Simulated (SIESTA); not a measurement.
SIESTA 5.4.2, DFT, PBE, numerical atomic orbitals DZP, PseudoDojo PBE standard norm-conserving (rewritten from UPF to PSML): CsLiCl2, atoms displaced (from the phase in space group 129, mp-23364) (Li2Cl4Cs2), 8 atoms. Basis and mesh were picked for this test and aren't claimed converged.

```json
{
  "cell": "4.90, 4.90, 9.45 Å; 90, 90, 90°",
  "distance_to_the_nearest_atom": "2.33 to 3.45 Å",
  "task": "scf",
  "k mesh": "4×4×2",
  "PAO.BasisSize": "DZP",
  "PAO.EnergyShift": "0.01 Ry",
  "MeshCutoff": "300 Ry",
  "ElectronicTemperature": "300 K",
  "MaxSCFIterations": "200",
  "SCF.DM.Tolerance": "0.0001",
  "PAO.Polarization.NonPerturbative": "true",
  "Diag.ParallelOverK": "true",
  "SolutionMethod": "diagon (default)",
  "Diag.Algorithm": "Divide-and-Conquer (default)",
  "SCF.H.Tolerance": "0.001 eV (default)",
  "k-points": "23",
  "basis_orbitals": "82",
  "electrons": "52",
  "real_space_mesh": "54×54×100"
}
```

Settings of this run: SCF.Mixer.Method = linear, SCF.Mixer.Weight = 0.25, SCF.Mixer.History = 6, SCF.Mix = Hamiltonian, SCF.Mix.First = true; 2 ranks.

```
iteration  FreeEng (eV)     dDmax  dHmax (eV)
---------  ------------  --------  ----------
1          -3460.170800  0.490913    2.911700
2          -3460.601130  0.055342    1.771435
3          -3460.722366  0.032852    1.108544
4          -3460.760902  0.020804    0.707648
5          -3460.774773  0.013478    0.457922
6          -3460.780288  0.008855    0.299015
7          -3460.782631  0.005868    0.196393
8          -3460.783668  0.003912    0.129454
9          -3460.784140  0.002619    0.085499
10         -3460.784358  0.001760    0.056515
11         -3460.784461  0.001186    0.037353
12         -3460.784510  0.000800    0.024668
13         -3460.784534  0.000541    0.016267
14         -3460.784545  0.000366    0.010704
15         -3460.784551  0.000248    0.007023
16         -3460.784554  0.000185    0.004592
17         -3460.784555  0.000145    0.002989
18         -3460.784556  0.000113    0.001956
19         -3460.784556  0.000088    0.001485
20         -3460.784557  0.000068    0.001137
21         -3460.784557  0.000053    0.000869
```

It converged after 21 SCF iterations.

Task: The cycle is slow. Which setting should be changed?

Result: One answer among several that fit: SCF.Mixer.Method = Pulay (8 SCF iterations) or SCF.Mixer.Method = Broyden (9 SCF iterations), all else kept. The first change moves the result by: energy equal as printed, forces (largest component) 0.10 meV/Å, pressure 0.0014 GPa. Counts are of single runs.
